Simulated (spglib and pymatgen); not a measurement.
# Cu2NO6: one structure

Cu2NO6: monoclinic, a = 5.4505 Å, b = 5.8465 Å, c = 7.4646 Å, α = 90.00°, β = 95.13°, γ = 90.00°.

Question: Compute d for (121) and (231) and their interplanar angle.

Answer: d(121) = 2.401 Å, d(231) = 1.532 Å, angle between normals 9.5°; both lie in the zone [-1 1 -1].

Question: Compute d for (231) and (023) and their interplanar angle.

Answer: d(231) = 1.532 Å, d(023) = 1.890 Å, angle between normals 45.2°; both lie in the zone [7 -6 4].

Question: Give the spacings of the planes (2 1 -1) and (302) and the angle between them.

Answer: d(2 1 -1) = 2.396 Å, d(302) = 1.573 Å, angle between normals 50.3°; both lie in the zone [2 -7 -3].

Coordinates from mp-1188223 of the Materials Project (computed, not measured). Analysis: spglib and pymatgen, 0.01 Å.
